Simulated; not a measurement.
Bond length: PBE against PBE0 for 8 species with Al–O bonds (Å; each level at its own relaxed geometries; where no basis is named, def2-TZVP; DFT functionals carry a dispersion term only where D3 is named).

| species | quantity | PBE | PBE0 | PBE − PBE0 |
|---|---|---|---|---|
| Al(Me)(OH)2, singlet | mean Al–O bond | 1.716 | 1.697 | +0.019 |
| AlF2(OH), singlet | mean Al–O bond | 1.694 | 1.675 | +0.019 |
| Al(OH)3 (SMILES [OH][Al]([OH])[OH]), singlet | mean Al–O bond | 1.708 | 1.689 | +0.019 |
| Al2(mu-OMe)2H4, singlet | mean Al–O bond | 1.867 | 1.847 | +0.021 |
| Al2H2O2, [O]1[AlH][O][AlH]1 (D2h), singlet | mean Al–O bond | 1.757 | 1.735 | +0.021 |
| Al2(mu-OH)2H4, singlet | mean Al–O bond | 1.880 | 1.858 | +0.022 |
| [Al(Me)2(OH2)]+, singlet | mean Al–O bond | 1.930 | 1.906 | +0.025 |
| Al(Me)3(OH2), singlet | mean Al–O bond | 2.099 | 2.061 | +0.038 |

Over these rows PBE lies above PBE0 in 8 and below it in 0. Mean signed difference +0.023 Å (median +0.021), mean absolute 0.023 Å. Range: +0.019 (Al(Me)(OH)2, singlet) to +0.038 (Al(Me)3(OH2), singlet); nearest: Al(Me)(OH)2, singlet; AlF2(OH), singlet; Al(OH)3 (SMILES [OH][Al]([OH])[OH]), singlet.

PBE0 is itself an approximate functional, so these are differences between two approximations. How the rows were picked: each rests on the lowest structure that PBE0 found for a species, here main-group singlets alone whose bonds of this kind lie within 0.06 Å of each other, and only if it has the bonds drawn (isomer and cluster sets apart). 10 such values of this class stand on points that pass the checks (modes over 15 cm⁻¹, clear bonding, no singlet with degenerate open orbitals and, where defined, T1 under 0.022 for singlets or 0.03 for open shells and <S²> within 0.1 of the pure value); species with a large T1 in CCSD(T) are not taken. For 8 of them PBE reaches like points (same bonds, angles within 12°, torsions within 30°, angle sums at three-coordinate atoms within 8°) that pass too; the other 2 are left out, so the spread may be understated. All of them are shown. Differences are taken before rounding.
